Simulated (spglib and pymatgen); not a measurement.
```cif
data_O24Rb4Te8Y4
_chemical_formula_sum 'Rb4 Y4 Te8 O24'
_space_group_name_H-M_alt 'Pnma'
_space_group_IT_number 62
_space_group_name_Hall '-P 2ac 2n'
_cell_length_a 14.00441
_cell_length_b 6.14459
_cell_length_c 8.81387
_cell_angle_alpha 90.000
_cell_angle_beta 90.000
_cell_angle_gamma 90.000
loop_
_atom_site_label
_atom_site_type_symbol
_atom_site_symmetry_multiplicity
_atom_site_Wyckoff_symbol
_atom_site_fract_x
_atom_site_fract_y
_atom_site_fract_z
_atom_site_occupancy
Rb1 Rb 4 c 0.13440 0.25000 0.49400 1
Y1 Y 4 c 0.09240 0.75000 0.21160 1
Te1 Te 4 c 0.19540 0.25000 0.99550 1
Te2 Te 4 c 0.42370 0.25000 0.28350 1
O1 O 8 d 0.19810 0.01270 0.13190 1
O2 O 4 c 0.17330 0.75000 0.44150 1
O3 O 8 d 0.49170 0.01270 0.20000 1
O4 O 4 c 0.47680 0.25000 0.47980 1
```

Q: Do the factor-group analysis of the Γ-point phonons.

A: Point group mmm, 40 atoms in the primitive cell, 120 modes. Γ = 18Ag + 12B1g + 18B2g + 12B3g + 12Au + 18B1u + 12B2u + 18B3u. Acoustic: B1u + B2u + B3u. IR active: 17B1u + 11B2u + 17B3u. Raman active: 18Ag + 12B1g + 18B2g + 12B3g. Silent: 12Au. (Labels as in phonopy's character tables, standard setting.)

Structure: Materials Project mp-1194706, relaxed with DFT. By spglib and pymatgen, symprec 0.01 Å.
